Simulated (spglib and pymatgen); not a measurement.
Data:

```
CELL_PARAMETERS angstrom
      3.67743     2.12317     3.56718
     -3.67743     2.12317     3.56718
      0.00000    -4.24634     3.56718
ATOMIC_POSITIONS crystal
  Ta 0.84037 0.84037 0.84037
  Ta 0.15963 0.15963 0.15963
  Be 0.59909 0.59909 0.59909
  Be 0.40091 0.40091 0.40091
  Be 0.50000 0.50000 0.00000
  Be 0.00000 0.50000 0.50000
  Be 0.50000 0.00000 0.50000
  Be 0.50000 0.20430 0.79570
  Be 0.50000 0.79570 0.20430
  Be 0.79570 0.50000 0.20430
  Be 0.20430 0.50000 0.79570
  Be 0.20430 0.79570 0.50000
  Be 0.79570 0.20430 0.50000
  Be 0.33891 0.84735 0.84735
  Be 0.66109 0.15265 0.15265
  Be 0.84735 0.33891 0.84735
  Be 0.15265 0.66109 0.15265
  Be 0.84735 0.84735 0.33891
  Be 0.15265 0.15265 0.66109
```

Question: What is the symmetry of this crystal? Give space group, standard cell and sites.

Answer: Trigonal, point group -3m, Pearson symbol hR19; the primitive cell holds 19 atoms. Sites, in one of the equivalent choices of origin:

Space group R-3m, hexagonal axes (No. 166); a = b = 7.3549 Å, c = 10.7015 Å, α = β = 90.00°, γ = 120.00°

```json
[
 {"atom": "Ta", "site": "6c", "symmetry": "3m", "x": "0.0000", "y": "0.0000", "z": "0.1596"},
 {"atom": "Be", "site": "6c", "symmetry": "3m", "x": "0.0000", "y": "0.0000", "z": "0.4009"},
 {"atom": "Be", "site": "9e", "symmetry": ".2/m", "x": "0.0000", "y": "0.5000", "z": "0.0000"},
 {"atom": "Be", "site": "18g", "symmetry": ".2", "x": "0.2957", "y": "0.2957", "z": "0.5000"},
 {"atom": "Be", "site": "18h", "symmetry": ".m", "x": "0.3277", "y": "0.1639", "z": "0.0112"}
]
```

Coordinates from mp-1189402 of the Materials Project (computed, not measured). Analysis: spglib and pymatgen, 0.01 Å.
